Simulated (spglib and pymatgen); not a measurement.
```cif
data_Gd4S8
_chemical_formula_sum 'Gd4 S8'
_space_group_name_H-M_alt 'P21/c'
_space_group_IT_number 14
_space_group_name_Hall '-P 2ybc'
_cell_length_a 7.95801
_cell_length_b 3.95110
_cell_length_c 7.91221
_cell_angle_alpha 90.000
_cell_angle_beta 90.165
_cell_angle_gamma 90.000
loop_
_atom_site_label
_atom_site_type_symbol
_atom_site_symmetry_multiplicity
_atom_site_Wyckoff_symbol
_atom_site_fract_x
_atom_site_fract_y
_atom_site_fract_z
_atom_site_occupancy
Gd1 Gd 4 e 0.27599 0.21240 0.12928 1
S1 S 4 e 0.00330 0.65769 0.10912 1
S2 S 4 e 0.63213 0.23821 0.12562 1
```

**Question.** Do the factor-group analysis of the Γ-point phonons.

**Answer.** Point group 2/m, 12 atoms in the primitive cell, 36 modes. Γ = 9Ag + 9Bg + 9Au + 9Bu. Acoustic: Au + 2Bu. IR active: 8Au + 7Bu. Raman active: 9Ag + 9Bg. Silent: none. (Labels as in phonopy's character tables, standard setting.)

Coordinates from mp-1095479 of the Materials Project (computed, not measured). Analysis: spglib and pymatgen, 0.01 Å.
